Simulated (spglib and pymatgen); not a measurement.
An unreduced description of a crystal follows.

```
CsYbBr3
1.0
   -5.73731    -5.73731     0.00000
    5.73731     0.00000     5.73731
   -5.73731    -5.73731     5.73731
Br Cs Yb
3 1 1
Direct
  0.35153   0.11460   0.09406
  0.35153   0.61460   0.09406
  0.85153   0.61460   0.09406
  0.85153   0.11460   0.09406
  0.85153   0.11460   0.59406
```

**Question.** Reduce this cell to its standard setting and name the space group.

**Answer.** Cubic, point group m-3m, Pearson symbol cP5, cubic perovskite structure; the primitive cell holds 5 atoms. Sites, in one of the equivalent choices of origin:

Space group Pm-3m (No. 221); a = b = c = 5.7373 Å, α = β = γ = 90.00°

```json
[
 {"atom": "Cs", "site": "1a", "symmetry": "m-3m", "x": "0.0000", "y": "0.0000", "z": "0.0000"},
 {"atom": "Yb", "site": "1b", "symmetry": "m-3m", "x": "0.5000", "y": "0.5000", "z": "0.5000"},
 {"atom": "Br", "site": "3c", "symmetry": "4/mm.m", "x": "0.0000", "y": "0.5000", "z": "0.5000"}
]
```

Structure: Materials Project mp-568005, relaxed with DFT. By spglib and pymatgen, symprec 0.01 Å.
